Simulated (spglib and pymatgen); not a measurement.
An unreduced description of a crystal follows.

```yaml
crystal:
  lattice:
    - [3.50908, 5.04047, 0.24473]
    - [3.55890, 5.18531, -3.45277]
    - [-8.97267, -8.08981, 3.26605]
  atoms:
    - { symbol: Al, position: [0.26328, 0.47466, 0.39810] }
    - { symbol: Al, position: [0.12522, 0.61272, 0.03616] }
    - { symbol: H, position: [0.27655, 0.46139, 0.69759] }
    - { symbol: H, position: [0.73747, 0.00047, 0.73667] }
    - { symbol: O, position: [0.87018, 0.86776, 0.79524] }
    - { symbol: O, position: [0.65267, 0.08527, 0.00807] }
    - { symbol: O, position: [0.73455, 0.00339, 0.42619] }
    - { symbol: O, position: [0.52640, 0.21154, 0.63902] }
```

Question: Determine the space group and list the independent atoms.

Answer: Orthorhombic, point group mm2, Pearson symbol oS16; the primitive cell holds 8 atoms. Sites, in one of the equivalent choices of origin:

Space group Cmc2₁ (No. 36); a = 2.8624 Å, b = 11.9552 Å, c = 3.7007 Å, α = β = γ = 90.00°

```tsv
atom	site	symmetry	x	y	z
Al	4a	m..	0.0000	0.3190	0.2488
H	4a	m..	0.0000	0.0195	0.5615
O	4a	m..	0.0000	0.7091	0.2481
O	4a	m..	0.0000	0.0781	0.7528
```

The structure is the DFT-relaxed one (GGA, GGA+U or r2SCAN) of Materials Project entry mp-625054. Analysis: spglib and pymatgen, 0.01 Å.
